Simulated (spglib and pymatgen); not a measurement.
A powder of Tb2Fe17N3 is trigonal.

Simulated powder pattern, Cu Kα, λ = 1.54184 Å (kinematic, ideal powder, no thermal factors, no anomalous dispersion; the 18 strongest lines at most, above 1 %, up to 2θ = 90°):

```json
[
 {"2θ (°)": "29.71", "I/Imax (%)": "44"},
 {"2θ (°)": "30.84", "I/Imax (%)": "11"},
 {"2θ (°)": "32.50", "I/Imax (%)": "14"},
 {"2θ (°)": "36.07", "I/Imax (%)": "39"},
 {"2θ (°)": "37.37", "I/Imax (%)": "29"},
 {"2θ (°)": "41.89", "I/Imax (%)": "78"},
 {"2θ (°)": "42.20", "I/Imax (%)": "100"},
 {"2θ (°)": "43.05", "I/Imax (%)": "20"},
 {"2θ (°)": "43.13", "I/Imax (%)": "36"},
 {"2θ (°)": "43.35", "I/Imax (%)": "16"},
 {"2θ (°)": "47.40", "I/Imax (%)": "14"},
 {"2θ (°)": "60.97", "I/Imax (%)": "22"},
 {"2θ (°)": "61.11", "I/Imax (%)": "12"},
 {"2θ (°)": "61.62", "I/Imax (%)": "13"},
 {"2θ (°)": "61.69", "I/Imax (%)": "21"},
 {"2θ (°)": "69.06", "I/Imax (%)": "13"},
 {"2θ (°)": "76.51", "I/Imax (%)": "16"},
 {"2θ (°)": "78.45", "I/Imax (%)": "16"}
]
```

**Question.** Index the lines and give the lattice centring and cell parameters.

**Answer.** Centring R, a = b = 8.6265 Å, c = 12.5831 Å, α = β = 90.00°, γ = 120.00°. Lines: 29.71° (1 1 -2 3), 30.84° (1 0 -1 4), 32.50° (2 1 -3 1), 36.07° (3 0 -3 0), 37.37° (0 2 -2 4), 41.89° (2 2 -4 0), 42.20° (3 0 -3 3)+(0 3 -3 3), 43.05° (2 1 -3 4), 43.13° (0006), 43.35° (2 0 -2 5), 47.40° (2 2 -4 3), 60.97° (1 4 -5 3)+(4 1 -5 3), 61.11° (2 1 -3 7), 61.62° (3 2 -5 4), 61.69° (2 2 -4 6), 69.06° (3 3 -6 3), 76.51° (6 0 -6 0), 78.45° (3 0 -3 9)+(0 3 -3 9). The structure behind the pattern has space group R-3m, hexagonal axes (No. 166); the lines alone need not fix it.

The structure is the DFT-relaxed one (GGA, GGA+U or r2SCAN) of Materials Project entry mp-1191945. By spglib and pymatgen, symprec 0.01 Å.
